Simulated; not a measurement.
Worked example: self-consistent single point of Co (P6_3/mmc, 2 atoms in the cell) in the unnamed code.

Method of the run: PBE (plane waves, PAW; the unnamed code).

The change in words: lattice scaled by 0.98. Reference geometry:
```xyz
2
Lattice="1.2550 -2.1737 0.0000 1.2550 2.1737 0.0000 0.0000 0.0000 4.0700" Properties=species:S:1:pos:R:3 pbc="T T T"
Co     1.2550     0.7246     1.0175
Co     1.2550    -0.7246     3.0525
```
Moments meant for the start (each program seeds them in its own way; μB, in the order of the atoms Co Co): 2.0 2.0.

Reference input (self-consistent single point, DFT, PBE, plane waves, default PAW files): kpoints.mp_grid.grid = 13 13 7; hamiltonian.xc = pbe; hamiltonian.pseudopotentials = {kind: paw} (the program's default PAW files); magnetization.spin_polarized = true; scf.occupations.method = fermi_dirac; scf.occupations.width = 0.136 eV. This run's input differs from it in these lines:

Input for the unnamed code:
```diff
@@ -3,8 +3,8 @@
   lattice:
-    - [1.255000, -2.173724, 0.000000]
-    - [1.255000, 2.173724, 0.000000]
-    - [0.000000, 0.000000, 4.070000]
+    - [1.229900, -2.130249, 0.000000]
+    - [1.229900, 2.130249, 0.000000]
+    - [0.000000, 0.000000, 3.988600]
   atoms:
-    - { symbol: Co, position_ang: [1.255000, 0.724575, 1.017500], spin: 2.0 }
-    - { symbol: Co, position_ang: [1.255000, -0.724575, 3.052500], spin: 2.0 }
+    - { symbol: Co, position_ang: [1.229900, 0.710083, 0.997150], spin: 2.0 }
+    - { symbol: Co, position_ang: [1.229900, -0.710083, 2.991450], spin: 2.0 }
 kpoints:
```

Log, with long lists cut:

```
SCF iter   1: F=—  HF=-10251.684045 eV  |F-HF|=—  |Δ(HF+E_count)|=         —  Δρ=8.51e-2 (↑8.51e-2 ↓6.70e-2)  dr2=2.61e0  dr2_m=8.84e-2  M=3.201 μB ∫|m|=3.332 μB  β_m=0.30  ethr=3.10e-3  ⟨swp⟩=4.6  Hψ=14085  notcnv=0
Mixer restart at iter 1: flushing history
all-band conjugate gradients solve this SCF's bands
preconditioner: auto → none
   [... lines left out ...]
SCF iter   9: F=—  HF=-10252.338397 eV  |F-HF|=—  |Δ(HF+E_count)|=   9.98e-9  Δρ=2.19e-5 (↑8.83e-6 ↓2.19e-5)  dr2=5.21e-8  dr2_m=3.80e-8  M=3.132 μB ∫|m|=3.434 μB  β_m=0.95  ethr=8.85e-11  ⟨swp⟩=2.2  Hψ=12221  notcnv=0
SCF iter  10: F=-10252.338397 eV  HF=-10252.338397 eV  |F-HF|=1.54e-9  |Δ(HF+E_count)|=   1.23e-9  Δρ=3.16e-6 (↑1.92e-6 ↓3.16e-6)  dr2=2.36e-9  dr2_m=1.02e-10  M=3.132 μB ∫|m|=3.434 μB  ethr=8.85e-11  ⟨swp⟩=3.1  Hψ=9630  notcnv=0
SCF 1 converged in 10 iterations: F = -10252.338397 eV  dr2 = 2.36e-9
Magnetization: 3.1323 μB (18.5661 up, 15.4339 down)
Absolute magnetization: 3.4358 μB (∫|ρ↑−ρ↓|, with the PAW one-centre terms)
Spin contamination: 0.0503 ħ² per cell (⟨S²⟩ above its minimum at these occupations)
Per-site moments (μB) at R_I (Å): [(1.636070075538471, 1.0099179659564437), (1.6360700755384705, 1.0099179659564437)]
Free energy (F): -10252.338397 eV
Internal energy: -10252.220999 eV  (E = F + TS)
E sigma→0 (E₀):  -10252.279698 eV
Entropy (-TS):   -0.117399 eV (-58.699 meV/atom)
Fermi energy:    19.554051 eV
--- Forces (eV/Å), atoms counted from 1 ---
  atom   1  Co     0.00000000     0.00000000     0.00000000
  atom   2  Co    -0.00000000    -0.00000000    -0.00000000
--- Stress (GPa, compression-positive) ---
        9.373839       0.000000      -0.000000
       -0.000000       9.373839      -0.000000
       -0.000000      -0.000000       8.883350
  P = ⅓ Tr σ = 9.2103 GPa (92.103 kbar)
  The stress holds the Pulay correction. Without it, at fixed plane waves, as pw.x and ABINIT print it: P = 9.0235 GPa
```

The run converged in 10 iterations. Against the reference run the free energy rises by 8.6 meV/atom, the pressure goes from -4.23 to 9.21 GPa and the size of the net moment goes from 1.61 to 1.57 μB/atom.

The starting cell has typed, rounded lattice constants, without a prior relaxation at this level. For this run, on top of that: lattice scaled by 0.98. The magnetic order is the one reached from the typed start; others were not searched systematically. With a pressure of about 9 GPa the cell is away from its equilibrium volume at this level. The unnamed code's pressure includes its estimate of the finite-basis (Pulay) stress.
